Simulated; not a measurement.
A self-consistent single point of PtS2 (P3m1, 3 atoms in the cell) with the unnamed code

Computed with PBE, PAW files (plane waves; the unnamed code).

Input:

Input for the unnamed code:
```yaml
# PtS2
crystal:
  lattice:
    - [1.761150, -3.050401, 0.000000]
    - [1.761150, 3.050401, 0.000000]
    - [0.000000, 0.000000, 5.014800]
  atoms:
    - { symbol: Pt, position: [0.000000, 0.000000, 0.009970] }
    - { symbol: S, position: [0.333333, 0.666667, 0.230000] }
    - { symbol: S, position: [0.666667, 0.333333, 0.770000] }
basis:
  ecutwfc: 30.9 Ry
kpoints:
  mp_grid:
    grid: [8, 8, 5]
hamiltonian:
  xc: pbe
  pseudopotentials:
    paw: { folder: ./paw }
    kind: paw
scf:
  occupations:
    method: fermi_dirac
    width: 0.0037 Ry
output:
  forces: true
  eigenvalues: true
  stress: true
```

Output (repeated stretches shortened):

```
WARN the atoms were moved onto the symmetric positions of the space group found under crystal.symmetry.tolerance 1.0e-5 (fractional …
WARN dft: RAYON_NUM_THREADS=1 ignored (pool sized by the plan → 1); use --threads N
Pseudopotentials: kind: paw
Pseudopotential: Pt, paw, valence charge 18
Pseudopotential: S, paw, valence charge 6
Crystal: 3 atoms, lattice volume = 53.881 Å³
Basis set: ecut = 420.4159175005146 eV, 1043 PW (Γ), exchange–correlation on 48×48×72 points (8 copies of the dense FFT grid, shifted against one another)
Bands: 19, of which v1, the nominal top of the filled ones, is band 15 counted from 1 (14 counted from 0)
Symmetry: 6 space group operations
Space group: P3m1 (ITA 156), of the structure as read, at distance tolerance 3.8e-5 Å
k-points: 40 of 320 (time reversal used)
Initial density: superposition of atomic densities (chi_scale 0.1, normalization cell, long waves kept (reshape's long-wave potential 0.01 eV rms))
Initial wavefunctions: pseudopotential atomic-orbital guess
Eigensolver: davidson
Functional: x = pbe(κ = 0.804, μ = 0.2195149727645171), c = pbe(β = 0.06672455060314922)
SCF iter   1: F=—  HF=-14330.294466 eV  |F-HF|=—  |Δ(HF+E_count)|=         —  Δρ=8.03e-2  dr2=3.13e0  ethr=3.10e-3  ⟨swp⟩=6.3  Hψ=4265  notcnv=0
all-band conjugate gradients solve this SCF's bands
preconditioner: auto → Resta (q_TF=auto, 2.475 Å⁻¹)
SCF iter   2: F=—  HF=-14329.795729 eV  |F-HF|=—  |Δ(HF+E_count)|=   4.99e-1  Δρ=3.77e-2  dr2=6.15e-1  ethr=3.10e-3  ⟨swp⟩=2.9  Hψ=1535  notcnv=0
SCF iter   3: F=—  HF=-14329.688963 eV  |F-HF|=—  |Δ(HF+E_count)|=   1.07e-1  Δρ=5.41e-3  dr2=1.03e-2  ethr=2.05e-3  ⟨swp⟩=2.7  Hψ=1228  notcnv=0
SCF iter   4: F=—  HF=-14329.690144 eV  |F-HF|=—  |Δ(HF+E_count)|=   1.18e-3  Δρ=8.51e-4  dr2=4.90e-4  ethr=3.44e-5  ⟨swp⟩=2.4  Hψ=1598  notcnv=0
SCF iter   5: F=—  HF=-14329.690546 eV  |F-HF|=—  |Δ(HF+E_count)|=   4.03e-4  Δρ=2.31e-4  dr2=3.22e-5  ethr=1.63e-6  ⟨swp⟩=2.0  Hψ=1188  notcnv=0
SCF iter   6: F=—  HF=-14329.690548 eV  |F-HF|=—  |Δ(HF+E_count)|=   1.16e-6  Δρ=5.14e-5  dr2=1.32e-6  ethr=1.07e-7  ⟨swp⟩=2.0  Hψ=1154  notcnv=0
SCF iter   7: F=-14329.690551 eV  HF=-14329.690551 eV  |F-HF|=8.06e-8  |Δ(HF+E_count)|=   3.12e-6  Δρ=8.98e-6  dr2=6.47e-8  ethr=3.33e-10  ⟨swp⟩=8.4  Hψ=4413  notcnv=0
SCF 1 converged in 7 iterations: F = -14329.690551 eV  dr2 = 6.47e-8
SCF converged after 7 iterations
Free energy (F): -14329.690551 eV
Harris-Foulkes:  -14329.690551 eV  (|F-HF|=8.06e-8)
Internal energy: -14329.690543 eV  (E = F + TS)
E sigma→0 (E₀):  -14329.690547 eV
Entropy (-TS):   -0.000008 eV (-0.003 meV/atom)
Fermi energy:    11.733569 eV
--- Per-component energies (eV) ---
  E_band       = -312.887731
  E_kinetic    = 811.297037
  E_local      = -3076.469356  (includes V_loc(G=0)·N_el)
  E_nonlocal   = 272.325774
  E_hartree    = 1228.019596
  E_xc         = -411.707738
  E_vxc        = -438.978064  (∫ρ·V_xc dr)
  E_paw        = -10700.884487  (= ΣΔE_a)
  E_vpaw       = -337.101881  (= ΣTr[D̂ρ^β])
  E_aug_tail   = 0.001084  (compensation charges beyond the density's cutoff)
  E_ewald      = -2452.272453
  E_smearing   = -0.000008  (= −TS)
  E_closure    = 0.000000  (closes the sum)
  Σ components = -14329.690551   (vs F -14329.690551, Δ=0.00e0)
--- Forces (eV/Å), atoms counted from 1 ---
  atom   1  Pt    -0.00000000    -0.00000000    -1.06269834
  atom   2  S      0.00000000     0.00000000     1.84450547
  atom   3  S     -0.00000000    -0.00000000    -0.78182442
  max |Σ_I F_I| component: 1.73e-5 eV/Å
--- Stress (GPa, compression-positive) ---
       14.492342      -0.000000       0.000000
       -0.000000      14.492342       0.000000
        0.000000       0.000000      11.222573
  P = ⅓ Tr σ = 13.4024 GPa (134.024 kbar)
  The stress holds the Pulay correction. Without it, at fixed plane waves, as pw.x and ABINIT print it: P = 13.3514 GPa
--- Band table (eV; the first three rows and the last of 40) ---
  k-point 0: bands = ["-88.3690", "-42.5668", "-42.5668", "-42.3987", "-4.4011", "-1.1025", "4.1589", "4.1589", "4.2138", "7.2234", "7.2234", "9.3922", "10.1428", "10.1428", "11.1931", "13.7196", "13.7196", "15.9952", "17.1411"]
  k-point 1: bands = ["-88.3690", "-42.5668", "-42.5668", "-42.3987", "-4.3096", "-1.3626", "4.1662", "4.1662", "4.6308", "7.2147", "7.2147", "9.2495", "10.0699", "10.0699", "10.8416", "13.8902", "13.8902", "16.1321", "17.7498"]
  k-point 2: bands = ["-88.3690", "-42.5668", "-42.5668", "-42.3987", "-4.1340", "-1.7764", "4.1782", "4.1782", "5.3912", "7.2012", "7.2012", "8.8064", "9.9584", "9.9584", "10.4198", "14.1815", "14.1815", "16.5926", "18.5869"]
  k-point 39: bands = ["-88.3685", "-42.5880", "-42.5812", "-42.3951", "-2.2206", "-1.9325", "4.1306", "4.6827", "5.2679", "6.5367", "6.9026", "7.6468", "7.9073", "9.2394", "9.5595", "13.1259", "13.6455", "17.9590", "18.7386"]
```

The run converged in 7 iterations.

The starting cell has typed, rounded lattice constants, without a prior relaxation at this level. Its lattice was rescaled by up to half a per cent. One atom was moved a little off its site on purpose. Spin-orbit coupling is off. With a pressure of about 13 GPa the cell is away from its equilibrium volume at this level. Forces in this geometry exceed 1 eV/Å. The unnamed code's pressure includes its estimate of the finite-basis (Pulay) stress.
